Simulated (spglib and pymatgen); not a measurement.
Space group P4₂/mnm (No. 136); a = b = 5.413 Å, c = 3.308 Å, α = β = γ = 90.00°

| atom | site | symmetry | x | y | z |
|---|---|---|---|---|---|
| Zr | 4f | m.2m | 0.2961 | 0.2961 | 0.0000 |
| N | 2a | m.mm | 0.0000 | 0.0000 | 0.0000 |

The cell is strained by +2 % along [010]; perpendicular directions and fractional coordinates are kept.

Q: Which space group has the crystal after this change?

A: Orthorhombic, point group mmm (order 8, from 16), Pearson symbol oP6. Geometry alone; nothing is said of energy. Sites in one of the equivalent settings:

Space group Pnnm (No. 58); a = 5.413 Å, b = 5.521 Å, c = 3.308 Å, α = 90.00°, β = 90.00°, γ = 90.00°

```csv
atom,site,symmetry,x,y,z
Zr,4g,..m,0.2961,0.2961,0.0000
N,2a,..2/m,0.0000,0.0000,0.0000
```

Coordinates from mp-1014265 of the Materials Project (computed, not measured). Worked out with spglib and pymatgen to 0.01 Å.
